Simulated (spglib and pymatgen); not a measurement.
```cif
data_Se4Yb4
_chemical_formula_sum 'Yb4 Se4'
_space_group_name_H-M_alt 'Fm-3m'
_space_group_IT_number 225
_space_group_name_Hall '-F 4 2 3'
_cell_length_a 5.91584
_cell_length_b 5.91584
_cell_length_c 5.91584
_cell_angle_alpha 90.000
_cell_angle_beta 90.000
_cell_angle_gamma 90.000
loop_
_atom_site_label
_atom_site_type_symbol
_atom_site_symmetry_multiplicity
_atom_site_Wyckoff_symbol
_atom_site_fract_x
_atom_site_fract_y
_atom_site_fract_z
_atom_site_occupancy
Yb1 Yb 4 b 0.50000 0.50000 0.50000 1
Se1 Se 4 a 0.00000 0.00000 0.00000 1
```

Question: How many optical modes are there at Γ, of which symmetry, and which show in IR and Raman spectra?

Answer: Point group m-3m, 2 atoms in the primitive cell, 6 modes. Γ = 2T1u. Acoustic: T1u. IR active: T1u. Raman active: none. Silent: none. (Labels as in phonopy's character tables, standard setting.)

Question: State what symmetry allows for the dielectric, piezoelectric and elastic tensors.

Answer: 
- Point group = m-3m
- Centre of inversion = yes
- Chiral (Sohncke) group = no
- Spontaneous polarisation = forbidden
- Dielectric tensor = 1 independent; non-zero ε11, ε22, ε33
- Piezoelectric tensor = all zero
- Elastic tensor = 3 independent; non-zero C11, C12, C13, C22, C23, C33, C44, C55, C66

(Cartesian frame: a along x, b in the xy plane; Voigt indices.)

Coordinates from mp-286 of the Materials Project (computed, not measured). Analysis: spglib and pymatgen, 0.01 Å.
